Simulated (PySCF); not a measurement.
ReO2F, SMILES [O]=[Re](=[O])[F] (connectivity only; charge and spin as stated), neutral, multiplicity 3.

Coordinates come from a B3LYP-D3(BJ)/def2-TZVP optimisation. The spin state was assumed, not searched. The def2 effective core potentials stand for the cores of Re; spin–orbit coupling is left out.

Level of theory: PBE/def2-TZVPD (PySCF).

The molecule is in vacuum.

```yaml
total_energy: -328.59687 hartree
point_group: C2v
"α spin, highest occupied and lowest empty level": -5.98 and -4.42 eV
"β spin, highest occupied and lowest empty level": -8.46 and -5.70 eV
dipole_moment: 0.37 D
quadrupole, principal values (traceless, Buckingham form, about the centre of nuclear charge): -3.90, -3.73, 7.62 D·Å
mean_static_polarisability: 44.3 bohr³ (6.57 Å³)
polarisability_principal_values: 35.2, 44.4, 53.4 bohr³
"⟨S²⟩": 2.008 (pure state 2.00)
```
